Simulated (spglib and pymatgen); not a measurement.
Space group R-3m, hexagonal axes (No. 166); a = 3.8086 Å, b = 3.8086 Å, c = 22.0561 Å, α = 90.00°, β = 90.00°, γ = 120.00°

| atom | site | symmetry | x | y | z |
|---|---|---|---|---|---|
| Zn | 3a | -3m | 0.0000 | 0.0000 | 0.0000 |
| Br | 6c | 3m | 0.0000 | 0.0000 | 0.2663 |

Task: Treat the ions as point charges Zn +2, Br -1: what are the Madelung potentials and the lattice sum per formula unit?

Result: Ewald energy -24.13 eV per ZnBr2 (-2328 kJ/mol). Potentials: Zn (3a) -13.64 V, Br (6c) 10.49 V (zero of potential: the cell average). This is the point-charge term alone, without repulsion, polarisation or covalency.

Structure: Materials Project mp-569960, relaxed with DFT. Worked out with spglib and pymatgen to 0.01 Å.
